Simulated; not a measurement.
**How far to go with shifted k-point meshes: Rb2ZnF4 (I4mm, 7 atoms in the cell)**

```xyz
7
Lattice="-2.0676 2.0676 6.8618 2.0676 -2.0676 6.8618 2.0676 2.0676 -6.8618" Properties=species:S:1:pos:R:3 pbc="T T T"
Rb     0.0000     0.0000     4.8943
Rb     0.0000     0.0000     8.8793
Zn     0.0000     0.0000     0.0000
F      0.0000     0.0000     2.0275
F      0.0000     0.0000    11.6961
F      0.0000     2.0676     0.0000
F      2.0676     0.0000     0.0000
```

Computed with PBEsol, default PAW files made with PBE (plane waves).

Base settings: basis.ecutwfc = 420 eV; kpoints.mp_grid.grid = 8 8 8; hamiltonian.xc = pbesol; hamiltonian.pseudopotentials = {kind: paw} (the program's default PAW files); scf.occupations.method = fixed.

In this ladder: kpoints.mp_grid.shift = 0.5 0.5 0.5.

Shifted meshes do not hold Γ, so a gap read on them misses any band edge there.

Only quantities that move along the ladder and can be compared are tabulated.

The count of work is k-points × plane waves × bands × iterations; it is no time. Core times come from one kind of shared machine, to one figure; runs under 30 s give none.

The starting cell comes from a database of computed structures (which also holds hypothetical and non-ambient phases and stackings), without a prior relaxation at this level. Its lattice was rescaled by up to half a per cent. One atom was moved a little off its site on purpose.

| kpoints.mp_grid.grid | largest difference of a force vector from the last step's (eV/Å) | gap on the mesh (eV) | count of work / last | core time / last (rough) |
|---|---|---|---|---|
| 2 2 2 | 0.017 | 4.691 | 0.0028 | – |
| 3 3 3 | 0.000 | 4.791 | 0.0057 | – |
| 4 4 4 | 0.000 | 4.418 | 0.010 | – |
| 5 5 5 | 0.000 | 4.582 | 0.017 | – |
| 6 6 6 | 0.000 | 4.363 | 0.027 | – |
| 7 7 7 | 0.000 | 4.456 | 0.038 | – |
| 8 8 8 | 0.000 | 4.344 | 0.053 | – |
| 9 9 9 | 0.000 | 4.402 | 0.071 | – |
| 10 10 10 | 0.000 | 4.334 | 0.094 | – |
| 11 11 11 | 0.000 | 4.375 | 0.12 | 0.09 |
| 12 12 12 | 0.000 | 4.329 | 0.15 | 0.2 |
| 13 13 13 | 0.000 | 4.359 | 0.19 | 0.1 |
| 15 15 15 | 0.000 | 4.349 | 0.27 | 0.3 |
| 16 16 16 | 0.000 | 4.325 | 0.33 | 0.2 |
| 18 18 18 | 0.000 | 4.323 | 0.45 | 0.3 |
| 20 20 20 | 0.000 | 4.322 | 0.60 | 0.5 |
| 22 22 22 | 0.000 | 4.322 | 0.78 | 0.6 |
| 24 24 24 | 0.000 | 4.321 | 1.0 | 1 |

Coarsest kpoints.mp_grid.grid that holds the forces within 0.005 eV/Å of the last step, with all finer ones: 3 3 3, at 0.0057 of the last step's count of work; the step before is off by 0.017 eV/Å.

The gap on the mesh jumps up and down from mesh to mesh; it is no smooth measure of convergence.

Keys are those of the program.
